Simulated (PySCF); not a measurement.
Gas-phase reaction: SiH3I + 3 HI → 3 H2 + SiI4

Method: PySCF energies (xtb for GFN2) plus ideal-gas RRHO corrections (1 bar). † marks an energy on the PBE0/def2-TZVP geometry and frequencies; other levels use their own. All species are closed-shell singlets. B3LYP is the form with VWN-RPA correlation. I: scalar-relativistic def2 core potential, no spin-orbit coupling. The harmonic model lacks anharmonicity and excited electronic states, which grow with temperature; levels with a mode under 35 cm⁻¹ are left out. Soft modes under 120 cm⁻¹ make the harmonic entropy rough for SiI4.

ΔH° and ΔS° at 298 K: B3LYP/def2-TZVP† -143 kJ, -84 J/K; GFN2-xTB 34 kJ, -79 J/K; PBE/def2-TZVP† -185 kJ, -84 J/K.

Q: With the heat capacities included, give log10 K (1 bar) at 800, 1000, 1200, 1400, 2500 K from B3LYP/def2-TZVP†, GFN2-xTB, PBE/def2-TZVP†.

A: 
```
T (K)  B3LYP/def2-TZVP†  GFN2-xTB  PBE/def2-TZVP†
-----  ----------------  --------  --------------
800                 5.7      -5.7             8.4
1000                4.0      -5.0             6.2
1200                2.9      -4.6             4.7
1400                2.2      -4.2             3.7
2500                0.1      -3.3             1.0
```
